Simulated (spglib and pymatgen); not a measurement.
```cif
data_Au4Y2
_chemical_formula_sum 'Y2 Au4'
_space_group_name_H-M_alt 'I4/mmm'
_space_group_IT_number 139
_space_group_name_Hall '-I 4 2'
_cell_length_a 3.72282
_cell_length_b 3.72282
_cell_length_c 9.03124
_cell_angle_alpha 90.000
_cell_angle_beta 90.000
_cell_angle_gamma 90.000
loop_
_atom_site_label
_atom_site_type_symbol
_atom_site_symmetry_multiplicity
_atom_site_Wyckoff_symbol
_atom_site_fract_x
_atom_site_fract_y
_atom_site_fract_z
_atom_site_occupancy
Y1 Y 2 a 0.00000 0.00000 0.00000 1
Au1 Au 4 e 0.00000 0.00000 0.33485 1
```

Task: List the strongest reflections for Ag Kα radiation (λ = 0.560885 Å).

Result: Simulated powder pattern, Ag Kα, λ = 0.560885 Å (kinematic, ideal powder, no thermal factors, no anomalous dispersion; the 30 strongest lines at most, above 1 %, up to 2θ = 30°):

```
2θ (°)  I/Imax (%)    hkl
------  ----------  -----
7.12           5.0  (002)
9.35            13  (101)
12.23           67  (110)
13.76          100  (103)
14.17          4.1  (112)
14.27          1.4  (004)
17.33           27  (200)
18.76          2.0  (202)
18.84          2.8  (114)
19.72          4.1  (211)
19.87          1.4  (105)
21.48          7.4  (006)
22.20           54  (213)
22.52          1.7  (204)
24.60          9.9  (220)
24.79           19  (116)
26.49          1.2  (215)
26.60          1.2  (107)
27.56           14  (310)
27.73           14  (206)
28.30           13  (303)
28.50          1.2  (312)
```

Coordinates from mp-1018113 of the Materials Project (computed, not measured). By spglib and pymatgen, symprec 0.01 Å.
